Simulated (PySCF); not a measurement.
Precursor series Zr F-OH. Isolated molecules, 0 K electronic values unless said otherwise. One relaxed conformer stands for each flexible species; it need not be the lowest.

These are PySCF with PBE-D3(BJ)/def2-TZVP // r2SCAN-D4/def2-SVP values and carry that method's errors. All candidates: neutral, multiplicity 1. 

| Quantity | Value |
|---|---|
| HOMO–LUMO gap | 6.38 eV |
| HOMO | -7.21 eV |
| LUMO | -0.83 eV |

Task: Say which member has these values.
A) [Zr(F)(OH)3]
B) [Zr(F)3(OH)]
C) [Zr(OH)4]
D) [Zr(F)2(OH)2]

Result: A, [Zr(F)(OH)3]. The others give [Zr(F)3(OH)]: 6.85 eV, -8.49 eV, -1.63 eV; [Zr(F)2(OH)2]: 6.75 eV, -7.84 eV, -1.09 eV; [Zr(OH)4]: 6.15 eV, -6.78 eV, -0.63 eV
